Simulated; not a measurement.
Trial structure: Bis(trimethylsilyl) telluride, multiplicity 3.

```xyz
27

C     -1.7808     1.2481     0.6698
Si    -1.9180    -0.4615    -0.1299
C     -3.3657    -0.3308    -1.4018
C     -2.4458    -1.6976     1.2540
Te     0.0916    -1.2678    -1.3728
Si     1.9648     0.0452    -0.2948
C      3.4319    -0.2187    -1.5665
C      2.4812    -0.6734     1.3392
C      1.6726     1.8591    -0.1200
H     -2.7640     1.6687     1.0219
H     -1.0973     1.2643     1.5154
H     -1.3851     1.9904    -0.0290
H     -3.4948    -1.3858    -1.8764
H     -3.1222     0.2962    -2.2255
H     -4.3099    -0.0674    -0.9681
H     -1.7124    -1.7122     2.0471
H     -3.3880    -1.3854     1.7318
H     -2.5503    -2.7006     0.8694
H      3.1390     0.1800    -2.4968
H      3.6883    -1.2935    -1.6675
H      4.3066     0.2617    -1.1750
H      2.7199    -1.7469     1.3336
H      3.3613    -0.1676     1.7835
H      1.6849    -0.5726     2.0748
H      1.0989     2.3211    -0.9838
H      2.6001     2.4292    -0.0654
H      1.0931     2.1179     0.7327
```
Charge 0, spin multiplicity 3.

**Question.** Does this structure survive relaxation with PBE0/def2-SVP with def2 ECPs, unrestricted as run, and what comes out?

**Answer.** After 65 energy evaluations the energy has fallen by 46.7 kcal/mol and it ends as a complex of C3H9SiTe + C3H9Si (closest contact H16···H24 2.9 Å). Against the intended bonding: No longer counted as bonds: Te5–Si6 (2.53 → 4.60 Å). The end point (C1): very flat minimum (lowest mode 12 cm⁻¹; its symmetry is not resolved).

Final geometry:
```xyz
27

C     -2.0608     1.0489    -1.0730
Si    -2.3418    -0.7259    -0.5139
C     -4.1218    -1.2522    -0.8207
C     -1.9053    -0.9264     1.3040
Te    -0.7864    -2.1442    -1.9191
Si     2.1672     0.6412     0.2523
C      2.9110     0.4074    -1.4661
C      2.3362    -0.9356     1.2751
C      2.9752     2.1034     1.1362
H     -2.7299     1.7173    -0.5051
H     -1.0214     1.3580    -0.8794
H     -2.2762     1.1800    -2.1442
H     -4.2831    -2.3033    -0.5361
H     -4.3874    -1.1441    -1.8831
H     -4.8097    -0.6290    -0.2246
H     -0.8689    -0.6048     1.4884
H     -2.5781    -0.3096     1.9236
H     -2.0058    -1.9726     1.6314
H      2.7967     1.3126    -2.0822
H      2.4237    -0.4291    -1.9906
H      3.9897     0.1813    -1.3930
H      1.8248    -1.7748     0.7785
H      3.4002    -1.2060     1.3972
H      1.9025    -0.8143     2.2800
H      2.8627     3.0337     0.5582
H      4.0558     1.9215     1.2757
H      2.5309     2.2664     2.1303
```

At this level the state lies 68.0 kcal/mol above the end found at multiplicity 1. At the end point <S²> = 2.00. Spin–orbit coupling is left out, which matters for heavy atoms. Which piece holds the spin is not read from the run. Distances between the pieces and their soft modes are only loosely converged. Bonds are judged by distance (1.2 times the sum of covalent radii, 1.32 for bridging hydrogen, 1.5 where pieces are held stiffly; atoms across a flat four-ring of two O, N, S or halogen bridges, and doubly bridged s-block atoms, are not joined).
